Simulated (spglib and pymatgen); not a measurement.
TiP2O7: monoclinic, a = 8.7271 Å, b = 5.1715 Å, c = 13.1733 Å, α = 90.00°, β = 116.44°, γ = 90.00°.

**Question.** Compute d for (3 -2 3) and (1 3 -2) and their interplanar angle.

**Answer.** d(3 -2 3) = 1.493 Å, d(1 3 -2) = 1.661 Å, angle between normals 125.3°; both lie in the zone [-5 9 11].

**Question.** Give the spacings of the planes (-1 1 0) and (311) and the angle between them.

**Answer.** d(-1 1 0) = 4.313 Å, d(311) = 2.127 Å, angle between normals 98.7°; both lie in the zone [1 1 -4].

**Question.** Give the spacings of the planes (-1 -2 3) and (3 3 -2) and the angle between them.

**Answer.** d(-1 -2 3) = 2.227 Å, d(3 3 -2) = 1.483 Å, angle between normals 150.5°; both lie in the zone [-5 7 3].

Structure: Materials Project mp-761010, relaxed with DFT. (spglib and pymatgen; tolerance 0.01 Å.)
